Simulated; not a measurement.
## 6-layer 2H-HfCl2 (2H stacking) in a perpendicular field

Wanted: the out-of-plane response of the 6-layer 2H-HfCl2 (2H stacking). A positive field points along +c.

Calculated with an electronic-structure code; plane-wave DFT, PBE-D3(BJ), built-in PAW.

## 1. The starting structure

The cell holds 18 atoms: 12 Cl and 6 Hf. Its edges and angles: a = 3.561 Å, b = 3.561 Å, c = 104.151 Å, α = 90.0°, β = 90.0°, γ = 120.0°. Regions: layer 1: 2H-HfCl2, 3 atoms (2 Cl and 1 Hf); layer 2: 2H-HfCl2, 3 atoms (2 Cl and 1 Hf); layer 3: 2H-HfCl2, 3 atoms (2 Cl and 1 Hf); layer 4: 2H-HfCl2, 3 atoms (2 Cl and 1 Hf); layer 5: 2H-HfCl2, 3 atoms (2 Cl and 1 Hf); layer 6: 2H-HfCl2, 3 atoms (2 Cl and 1 Hf). Vacuum lies along c.

## 2. Relaxation

The starting cell is a guess, so the in-plane lattice and the atoms are relaxed first, with the slab cut off from its images along the normal.

Contents of input.yaml:

```yaml
crystal:
  lattice:
    - [3.5607, 0.0, 0.0]
    - [-1.78035, 3.0836566553, 0.0]
    - [0.0, 0.0, 104.1507207637]
  atoms:
    - { symbol: Cl, position: [0.3333333333, 0.6666666667, 0.3245296792] }
    - { symbol: Hf, position: [0.0, 0.0, 0.3413728342] }
    - { symbol: Cl, position: [0.3333333333, 0.6666666667, 0.3582159892] }
    - { symbol: Cl, position: [0.0, 0.0, 0.3879805456] }
    - { symbol: Hf, position: [0.3333333333, 0.6666666667, 0.4048237005] }
    - { symbol: Cl, position: [0.0, 0.0, 0.4216668555] }
    - { symbol: Cl, position: [0.3333333333, 0.6666666667, 0.4514314119] }
    - { symbol: Hf, position: [0.0, 0.0, 0.4682745669] }
    - { symbol: Cl, position: [0.3333333333, 0.6666666667, 0.4851177218] }
    - { symbol: Cl, position: [0.0, 0.0, 0.5148822782] }
    - { symbol: Hf, position: [0.3333333333, 0.6666666667, 0.5317254331] }
    - { symbol: Cl, position: [0.0, 0.0, 0.5485685881] }
    - { symbol: Cl, position: [0.3333333333, 0.6666666667, 0.5783331445] }
    - { symbol: Hf, position: [0.0, 0.0, 0.5951762995] }
    - { symbol: Cl, position: [0.3333333333, 0.6666666667, 0.6120194544] }
    - { symbol: Cl, position: [0.0, 0.0, 0.6417840108] }
    - { symbol: Hf, position: [0.3333333333, 0.6666666667, 0.6586271658] }
    - { symbol: Cl, position: [0.0, 0.0, 0.6754703208] }
  periodic: [true, true, false]
kpoints:
  mp_grid: { grid: [12, 12, 1] }
hamiltonian:
  xc: pbe
  dispersion: d3bj
scf:
  occupations: { method: fermi_dirac, width: 0.05 }
  convergence: { dr2_threshold: 1.0e-09 }
relax:
  f_tol: 0.004
  max_steps: 90
  cell: {}
output:
  write_potential: true
  write_density: true
  volumetric_format: npy
```

The run is started by

```bash
$ dft run input.yaml --threads 4 --pin off --max-ram 16384MiB --backend cpu --events-out ev --progress --plain --runs-dir out
```

Numbers of over 12 decimals in the logs are rounded to 6 here.

The log of the run:

```text
Warning: relax.cell: scf.convergence.dr2_threshold = 1e-9 eV is looser than the 8.30653091148e-11 eV advised for a relaxation that steers and ends on the stress (1e-10 eV for each atom of the cell: 18, times the square of relax.cell.stress_2d_tol = 0.05 N/m over 46.6 Å (the atoms' height at the walk's start and 5 Å past either face), 1.074e-2 GPa, over a crystal's default 0.05). What an SCF threshold leaves in a stress goes as its square root, and in the free energy as the threshold itself, and one threshold admits the most on a small cell: [figures from the program's tests cut] Set scf.convergence.dr2_threshold to 8.30653091148e-11 eV or tighter. [rest of the remark cut]
Engine: dft, aarch64-unknown-linux-gnu
Pseudopotentials: kind: paw
Pseudopotential: Cl, paw, valence charge 7, recommended cutoff 420 eV (normal), Cl.paw
Pseudopotential: Hf, paw, valence charge 26, recommended cutoff 420 eV (normal), Hf.paw
Functional definition: PBE
  parameter kappa = 0.804
  parameter beta = 0.066725
  exchange = pbe_x(kappa = kappa, mu = beta*pi^2/3)
  correlation = pbe_c(beta = beta)
Crystal: 18 atoms, lattice volume = 1143.572 Å³
Basis set: ecut = 420 eV, 22051 PW (Γ), exchange–correlation on 48×48×1440 points (8 copies of the dense FFT grid, shifted against one another)
Bands: 144, of which v1, the nominal top of the filled ones, is band 120 counted from 1 (119 counted from 0)
Symmetry: 12 space group operations
Space group: P-3m1 (ITA 164), of the structure as read, at distance tolerance 1.0e-4 Å
k-points: 19 of 144
Non-local potential: Cl, projectors of the file, l = 0: 2, l = 1: 2, l = 2: 2
Non-local potential: Hf, projectors of the file, l = 0: 3, l = 1: 2, l = 2: 2, l = 3: 3
PAW form: soft (Blöchl's): semilocal exchange-correlation on the pseudo side does not see the compensation charge
PAW one-centre angular grid: Cl, 110 points (default); XC on 64 Gauss nodes
PAW one-centre angular grid: Hf, 590 points (default); XC on 64 Gauss nodes
Initial density: superposition of atomic densities (neutral atoms: chi_scale 0, normalization atom), corrected by the library's trained network
Initial wavefunctions: pseudopotential atomic-orbital guess
Functional: x = pbe(κ = 0.804, μ = 0.219515), c = pbe(β = 0.066725)
SCF iter   1: F=—  HF=-107311.731697 eV  |F-HF|=—  |Δ(HF+E_count)|=         —  Δρ=2.61e-3  dr2=9.89e-2  ethr=1.77e-3  ⟨swp⟩=10.5  Hψ=14572  notcnv=0
preconditioner: auto → Resta (q_TF=auto, 2.103 Å⁻¹)  ε∞=2.5  [insulator: Δε(μ)=0.985 eV  Ē_g=12.410 eV  σ=0.050 eV  W_gap=1.00  n_scr=170 (ndim 8)  ℏωp=15.2 eV  f_vac=0.628  D(μ)=0.00/eV (n_scr^D=0)  ε∞_Penn≈2.5  vacuum switching on, ρ_ref=1.1e-2 e/Å³]
SCF iter   2: F=—  HF=-107311.729559 eV  |F-HF|=—  |Δ(HF+E_count)|=   2.14e-3  Δρ=1.29e-3  dr2=2.16e-2  ethr=4.12e-5  ⟨swp⟩=3.1  Hψ=7551  notcnv=0  defer=181
SCF iter   3: F=—  HF=-107311.732793 eV  |F-HF|=—  |Δ(HF+E_count)|=   3.23e-3  Δρ=4.48e-4  dr2=4.69e-3  ethr=9.01e-6  ⟨swp⟩=3.1  Hψ=5203  notcnv=0  defer=181
SCF iter   4: F=—  HF=-107311.731927 eV  |F-HF|=—  |Δ(HF+E_count)|=   8.65e-4  Δρ=1.73e-4  dr2=4.20e-4  ethr=1.95e-6  ⟨swp⟩=3.0  Hψ=5755  notcnv=0  defer=181
SCF iter   5: F=—  HF=-107311.731957 eV  |F-HF|=—  |Δ(HF+E_count)|=   3.00e-5  Δρ=4.90e-5  dr2=3.15e-5  ethr=1.75e-7  ⟨swp⟩=3.1  Hψ=5747  notcnv=0  defer=181
SCF iter   6: F=—  HF=-107311.731878 eV  |F-HF|=—  |Δ(HF+E_count)|=   7.94e-5  Δρ=1.45e-5  dr2=4.02e-6  ethr=1.31e-8  ⟨swp⟩=3.1  Hψ=5905  notcnv=0  defer=181
SCF iter   7: F=—  HF=-107311.732348 eV  |F-HF|=—  |Δ(HF+E_count)|=   4.70e-4  Δρ=7.42e-6  dr2=6.25e-7  ethr=1.67e-9  ⟨swp⟩=3.0  Hψ=5354  notcnv=0  defer=187
SCF iter   8: F=—  HF=-107311.732349 eV  |F-HF|=—  |Δ(HF+E_count)|=   6.80e-7  Δρ=2.33e-6  dr2=1.12e-7  ethr=2.60e-10  ⟨swp⟩=3.2  Hψ=6259  notcnv=0  defer=187
SCF iter   9: F=—  HF=-107311.732349 eV  |F-HF|=—  |Δ(HF+E_count)|=   6.54e-8  Δρ=9.33e-7  dr2=1.00e-8  ethr=4.67e-11  ⟨swp⟩=2.9  Hψ=5638  notcnv=0  defer=187
SCF iter  10: F=-107311.732349 eV  HF=-107311.732349 eV  |F-HF|=4.37e-10  |Δ(HF+E_count)|=   1.08e-9  Δρ=2.97e-7  dr2=7.22e-10  ethr=1.00e-12  ⟨swp⟩=9.2  Hψ=24109  notcnv=0
SCF 1 converged in 10 iterations: F = -107311.732349 eV  dr2 = 7.22e-10
  greatest PAW one-centre occupation: 0.998 electrons in one spin orbital (limit 2), on the Hf atom at site 16 (counted from 0), in its partial waves of l = 3
relax step   1: F+E_penalty+E_count = -107311.73234858 eV  Δ(F+E_penalty+E_count) = +0.000e0 eV  max|allowed force component| = 8.121e-1 eV/Å  Δτ_max = 0.0000 Å  P = -46.251 N/m  Ω = 1143.572 Å³  fix = [c, alpha, beta]  reactions: c -0.000 N/m  (10 SCF iters, accepted)
Crystal: 18 atoms, lattice volume = 1034.898 Å³
Basis set: ecut = 420 eV, 20305 PW (Γ), exchange–correlation on 48×48×1440 points (8 copies of the dense FFT grid, shifted against one another)
Initial density: handed on by an earlier stage of this run
Initial wavefunctions: those handed on with the density
iter 1 solved again at ethr=6.11e-4 eV; its pass at ethr=3.10e-3 eV (dr2=1.47e0 eV) is discarded
SCF iter   1: F=—  HF=-107314.378921 eV  |F-HF|=—  |Δ(HF+E_count)|=         —  Δρ=5.61e-3  dr2=1.46e0  ethr=6.11e-4  ⟨swp⟩=2.1  Hψ=17243  notcnv=0
preconditioner: auto → Resta (q_TF=auto, 2.139 Å⁻¹)  ε∞=2.6  [insulator: Δε(μ)=1.128 eV  Ē_g=12.791 eV  σ=0.050 eV  W_gap=1.00  n_scr=70 (ndim 8)  ℏωp=16.0 eV  f_vac=0.627  D(μ)=0.00/eV (n_scr^D=0)  ε∞_Penn≈2.6  vacuum switching on, ρ_ref=1.2e-2 e/Å³]
SCF iter   2: F=—  HF=-107314.062079 eV  |F-HF|=—  |Δ(HF+E_count)|=   3.17e-1  Δρ=1.96e-3  dr2=3.73e-2  ethr=6.08e-4  ⟨swp⟩=3.9  Hψ=5259  notcnv=0
SCF iter   3: F=—  HF=-107314.055493 eV  |F-HF|=—  |Δ(HF+E_count)|=   6.59e-3  Δρ=9.29e-4  dr2=1.01e-2  ethr=1.56e-5  ⟨swp⟩=3.2  Hψ=6391  notcnv=0  defer=46
SCF iter   4: F=—  HF=-107314.054958 eV  |F-HF|=—  |Δ(HF+E_count)|=   5.35e-4  Δρ=3.61e-4  dr2=1.84e-3  ethr=4.21e-6  ⟨swp⟩=3.0  Hψ=5167  notcnv=0  defer=46
SCF iter   5: F=—  HF=-107314.054614 eV  |F-HF|=—  |Δ(HF+E_count)|=   3.44e-4  Δρ=1.38e-4  dr2=2.35e-4  ethr=7.65e-7  ⟨swp⟩=2.9  Hψ=5809  notcnv=0  defer=46
SCF iter   6: F=—  HF=-107314.054599 eV  |F-HF|=—  |Δ(HF+E_count)|=   1.53e-5  Δρ=6.04e-5  dr2=2.71e-5  ethr=9.78e-8  ⟨swp⟩=3.1  Hψ=5716  notcnv=0  defer=46
SCF iter   7: F=—  HF=-107314.054600 eV  |F-HF|=—  |Δ(HF+E_count)|=   1.41e-6  Δρ=1.02e-5  dr2=9.71e-7  ethr=1.13e-8  ⟨swp⟩=2.9  Hψ=5873  notcnv=0  defer=46
SCF iter   8: F=—  HF=-107314.055037 eV  |F-HF|=—  |Δ(HF+E_count)|=   4.37e-4  Δρ=5.77e-6  dr2=3.14e-7  ethr=4.05e-10  ⟨swp⟩=3.5  Hψ=6317  notcnv=0  defer=46
[...]
relax step   9: F+E_penalty+E_count = -107314.27781149 eV  Δ(F+E_penalty+E_count) = -9.231e-6 eV  max|allowed force component| = 2.139e-3 eV/Å  Δτ_max = 0.0064 Å  P = -0.043 N/m  Ω = 991.792 Å³  energy of the carried Pulay correction = +4.721e-3 eV  fix = [c, alpha, beta]  reactions: c -0.000 N/m  (8 SCF iters, accepted)
Initial wavefunctions: pseudopotential atomic-orbital guess (no wavefunctions were taken with the density)
iter 1 solved again at ethr=1.74e-7 eV; its pass at ethr=3.10e-3 eV (dr2=4.18e-4 eV) is discarded
SCF iter   1: F=—  HF=-107314.273561 eV  |F-HF|=—  |Δ(HF+E_count)|=         —  Δρ=4.99e-5  dr2=2.88e-6  ethr=1.74e-7  ⟨swp⟩=6.8  Hψ=28856  notcnv=0
preconditioner: auto → Resta (q_TF=auto, 2.154 Å⁻¹)  ε∞=2.6  [insulator: Δε(μ)=0.810 eV  Ē_g=12.857 eV  σ=0.050 eV  W_gap=1.00  n_scr=70 (ndim 8)  ℏωp=16.3 eV  f_vac=0.628  D(μ)=0.00/eV (n_scr^D=0)  ε∞_Penn≈2.6  vacuum switching on, ρ_ref=1.2e-2 e/Å³]
SCF iter   2: F=—  HF=-107314.273336 eV  |F-HF|=—  |Δ(HF+E_count)|=   2.26e-4  Δρ=4.09e-5  dr2=9.23e-6  ethr=1.20e-9  ⟨swp⟩=4.1  Hψ=8827  notcnv=0
SCF iter   3: F=—  HF=-107314.273232 eV  |F-HF|=—  |Δ(HF+E_count)|=   1.03e-4  Δρ=1.83e-5  dr2=9.27e-7  ethr=1.20e-9  ⟨swp⟩=2.7  Hψ=5460  notcnv=0
SCF iter   4: F=—  HF=-107314.273233 eV  |F-HF|=—  |Δ(HF+E_count)|=   6.05e-7  Δρ=6.57e-6  dr2=2.11e-7  ethr=3.86e-10  ⟨swp⟩=3.0  Hψ=6152  notcnv=0
SCF iter   5: F=—  HF=-107314.273233 eV  |F-HF|=—  |Δ(HF+E_count)|=   7.80e-8  Δρ=1.57e-6  dr2=5.50e-9  ethr=8.81e-11  ⟨swp⟩=3.2  Hψ=5855  notcnv=0
SCF iter   6: F=-107314.273233 eV  HF=-107314.273233 eV  |F-HF|=3.71e-9  |Δ(HF+E_count)|=   1.07e-8  Δρ=3.83e-7  dr2=6.92e-10  ethr=1.00e-12  ⟨swp⟩=13.3  Hψ=27638  notcnv=0
SCF 10 converged in 6 iterations: F = -107314.273233 eV  dr2 = 6.92e-10
relax step  10: F+E_penalty+E_count = -107314.27323289 eV  Δ(F+E_penalty+E_count) = +4.579e-3 eV  max|allowed force component| = 2.416e-3 eV/Å  Δτ_max = 0.0000 Å  P = -0.046 N/m  Ω = 991.792 Å³  fix = [c, alpha, beta]  reactions: c -0.000 N/m  stress off target by 4.64e-2 N/m on what of the cell is left free  SCF on the basis re-selected at this cell (its energy is not comparable with the rows above)  (6 SCF iters)
basis re-selected at this cell: Δ(F+E_penalty+E_count) = +4.579e-3 eV, ΔP = -0.004 N/m vs the last step (what re-selecting the basis moved, of the pressure what is left beyond the Pulay correction that the steps carried, after the strain that the cell walked since its last selection, with what the two solves' SCF thresholds leave and, on support functions, any second-order correction that the steps lacked; it is no m [...]
WARN: The output density's exchange-correlation potential varies sharply where the density is thin. Do not read a vacuum level from v_tot or v_xc, or from such a field of the output density. On a cell that repeats whose density bears no net charge and no dipole along the vacuum's axis use v_es (v_loc + v_h of the components); under efield.dipole_correction with no amplitude use v_es + v_field, which holds any externa [...]
SCF converged after 6 iterations
Free energy (F): -107314.273233 eV
Harris-Foulkes:  -107314.273233 eV  (|F-HF|=3.71e-9)
Internal energy: -107314.273185 eV  (E = F + TS)
E sigma→0 (E₀):  -107314.273209 eV
Entropy (-TS):   -0.000048 eV (-0.003 meV/atom)
Fermi energy:    -3.291660 eV
--- Per-component energies (eV) ---
  E_band       = -4721.187689
  E_kinetic    = 4486.697780
  E_local      = -7236653.951315  (includes V_loc(G=0)·N_el)
  E_nonlocal   = -7126.639107
  E_hartree    = 3614520.242588
  E_xc         = -3088.157244
  E_vxc        = -3067.033404  (∫ρ·V_xc dr)
  E_paw        = -49467.668827  (= ΣΔE_a)
  E_vpaw       = 8599.231392  (= ΣTr[D̂ρ^β])
  E_aug_tail   = 0.001057  (compensation charges beyond the density's cutoff)
  E_ewald      = 3570020.360444
  E_disp       = -5.158561  (pairwise vdW)
  E_smearing   = -0.000048  (= −TS)
  E_closure    = 0.000000  (closes the sum)
  Σ components = -107314.273233   (vs F -107314.273233, Δ=0.00e0)
--- Forces (eV/Å), atoms counted from 1 ---
  atom   1  Cl     0.00000000     0.00000000    -0.00035830
  atom   2  Hf    -0.00000000    -0.00000000     0.00021766
  atom   3  Cl     0.00000000     0.00000000    -0.00026737
  atom   4  Cl    -0.00000000    -0.00000000     0.00032429
  atom   5  Hf     0.00000000     0.00000000    -0.00046696
  atom   6  Cl    -0.00000000    -0.00000000     0.00095267
  atom   7  Cl     0.00000000     0.00000000    -0.00163346
  atom   8  Hf    -0.00000000    -0.00000000    -0.00019912
  atom   9  Cl     0.00000000     0.00000000     0.00241591
  atom  10  Cl     0.00000000    -0.00000000    -0.00241591
  atom  11  Hf     0.00000000     0.00000000     0.00019912
  atom  12  Cl     0.00000000    -0.00000000     0.00163346
  atom  13  Cl     0.00000000     0.00000000    -0.00095267
  atom  14  Hf    -0.00000000    -0.00000000     0.00046696
  atom  15  Cl     0.00000000     0.00000000    -0.00032429
  atom  16  Cl    -0.00000000    -0.00000000     0.00026737
  atom  17  Hf     0.00000000     0.00000000    -0.00021766
  atom  18  Cl    -0.00000000    -0.00000000     0.00035830
  max |Σ_I F_I| component: 6.94e-18 eV/Å
--- 2D stress c σ (N/m, compression-positive) ---
       -0.046382      -0.000000      -0.000000
       -0.000000      -0.046382       0.000000
       -0.000000       0.000000      -0.000000
  P = ½ c Tr σ = -0.0464 N/m
--- Band table (eV; the first three rows and the last of 19) ---
  k-point 0: bands = [... 116 lower, -4.6024, -4.4644, -4.3449, -4.2655, -2.3744, -2.3744, -2.3646, -2.3646, ... 20 higher]
  k-point 1: bands = [... 116 lower, -4.5751, -4.4676, -4.3757, -4.3153, -2.4887, -2.4876, -2.4762, -2.4645, ... 20 higher]
  k-point 2: bands = [... 116 lower, -4.5741, -4.5427, -4.5184, -4.5037, -2.7524, -2.7141, -2.6468, -2.5600, ... 20 higher]
  k-point 18: bands = [... 116 lower, -3.7197, -3.6989, -3.6790, -3.6645, -1.6527, -1.5592, -1.4176, -1.2502, ... 20 higher]
  the weakly bound empty levels are not read free of the cell's end (no_gap_told)
--- Relaxed structure (9 steps of the walk, 9 accepted, 1 SCFs on fresh bases) ---
  F+E_penalty+E_count = -107314.27323289 eV   max|allowed force component| = 2.416e-3 eV/Å   (the final SCF, on the basis selected at the relaxed cell)
  cell:  # Å, volume = 991.7923 Å³
    - [3.315995, 0.0, 0]
    - [-1.657998, 2.871736, 0]
    - [0, 0, 104.1507207637]
  atoms:
    - { symbol: Cl, position: [0.333333, 0.666667, 0.326951] }
    - { symbol: Hf, position: [1.7672438219323104e-17, -5.08852219630634e-17, 0.343618] }
    - { symbol: Cl, position: [0.333333, 0.666667, 0.360240] }
    - { symbol: Cl, position: [1.5341037170740728e-17, -5.08852219630634e-17, 0.389604] }
    - { symbol: Hf, position: [0.333333, 0.666667, 0.406212] }
    - { symbol: Cl, position: [1.3564803514365352e-17, -5.08852219630634e-17, 0.422817] }
    - { symbol: Cl, position: [0.333333, 0.666667, 0.452131] }
    - { symbol: Hf, position: [1.0979892154877486e-17, -5.08852219630634e-17, 0.468735] }
    - { symbol: Cl, position: [0.333333, 0.666667, 0.485339] }
    - { symbol: Cl, position: [8.421943930093806e-18, -5.08852219630634e-17, 0.514661] }
    - { symbol: Hf, position: [0.333333, 0.666667, 0.531265] }
    - { symbol: Cl, position: [6.6270188969410376e-18, -5.08852219630634e-17, 0.547869] }
    - { symbol: Cl, position: [0.333333, 0.666667, 0.577183] }
    - { symbol: Hf, position: [4.047339868339892e-18, -5.0885221963063393e-17, 0.593788] }
    - { symbol: Cl, position: [0.333333, 0.666667, 0.610396] }
    - { symbol: Cl, position: [1.6613563298293136e-18, -5.08852219630634e-17, 0.639760] }
    - { symbol: Hf, position: [0.333333, 0.666667, 0.656382] }
    - { symbol: Cl, position: [1.7059939827662734e-19, -5.08852219630634e-17, 0.673049] }
```

Wall time 14 min (4 threads of Arm Neoverse V1, shared host); peak memory 4.3 GiB; 54 min of CPU time.

Step by step:

```
step  energy less that of the first step (eV)  largest force component (eV/Å)  volume (Å³)
   1                                   0.0000                          0.8121      1143.57
   2                                  -2.3227                          0.1984      1034.90
   3                                  -2.3766                          0.2963       957.96
   4                                  -2.5389                          0.0455       992.99
   5                                  -2.5431                          0.0093       991.13
   6                                  -2.5445                          0.0185       990.41
   7                                  -2.5450                          0.0179       990.99
   8                                  -2.5455                          0.0047       991.25
   9                                  -2.5455                          0.0021       991.79
 10*                                  -2.5409                          0.0024       991.79
```

Relaxation steps marked * repeat the geometry before them on a plane-wave basis chosen anew for their cell, so energy and pressure can jump there.

Forces are held to the 12 operations that the run works with; a distortion that breaks them can't arise in this run.

```csv
cell as run,before,after,change
a (Å),3.561,3.316,-6.9 %
b (Å),3.561,3.316,-6.9 %
```

The atoms that moved most (Å, along periodic axes as changes of fractional coordinates times the final cell, across vacuum about the mean position):

| atom | dx | dy | dz | length |
| --- | --- | --- | --- | --- |
| Cl18 | 0.000 | 0.000 | -0.252 | 0.252 |
| Cl1 | 0.000 | 0.000 | 0.252 | 0.252 |
| Hf2 | 0.000 | 0.000 | 0.234 | 0.234 |
| Hf17 | 0.000 | 0.000 | -0.234 | 0.234 |
| Cl16 | 0.000 | 0.000 | -0.211 | 0.211 |
| Cl3 | 0.000 | 0.000 | 0.211 | 0.211 |
| Cl4 | 0.000 | 0.000 | 0.169 | 0.169 |
| Cl15 | 0.000 | 0.000 | -0.169 | 0.169 |

The relaxed structure:

```cif
data_structure
_symmetry_space_group_name_H-M 'P 1'
_symmetry_Int_Tables_number 1
_cell_length_a 3.3160
_cell_length_b 3.3160
_cell_length_c 104.1507
_cell_angle_alpha 90.000
_cell_angle_beta 90.000
_cell_angle_gamma 120.000
_cell_volume 991.79
loop_
_atom_site_label
_atom_site_type_symbol
_atom_site_fract_x
_atom_site_fract_y
_atom_site_fract_z
_atom_site_occupancy
Cl1 Cl 0.33333 0.66667 0.32695 1
Hf2 Hf 0.00000 0.00000 0.34362 1
Cl3 Cl 0.33333 0.66667 0.36024 1
Cl4 Cl 0.00000 0.00000 0.38960 1
Hf5 Hf 0.33333 0.66667 0.40621 1
Cl6 Cl 0.00000 0.00000 0.42282 1
Cl7 Cl 0.33333 0.66667 0.45213 1
Hf8 Hf 0.00000 0.00000 0.46874 1
Cl9 Cl 0.33333 0.66667 0.48534 1
Cl10 Cl 0.00000 0.00000 0.51466 1
Hf11 Hf 0.33333 0.66667 0.53126 1
Cl12 Cl 0.00000 0.00000 0.54787 1
Cl13 Cl 0.33333 0.66667 0.57718 1
Hf14 Hf 0.00000 0.00000 0.59379 1
Cl15 Cl 0.33333 0.66667 0.61040 1
Cl16 Cl 0.00000 0.00000 0.63976 1
Hf17 Hf 0.33333 0.66667 0.65638 1
Cl18 Cl 0.00000 0.00000 0.67305 1
```

The lattice constant a goes from 3.561 to 3.316 Å.

[end of part 1 of 3]

[Logs are printed without paths, hosts, clocks, repeated set-up lines and the standing remarks that a program may print on its own settings, such as how far it seeks lower states.]

[Hosts, paths, dates, database ids (printed as entryN), source tags and the programs' standing remarks are cut or masked in the printed files.]

[Maps of the electrostatic potential energy from the program leave out the sawtooth potential of an applied field or a dipole correction, so their vacuum need not be flat; planar profiles and work functions include it.]
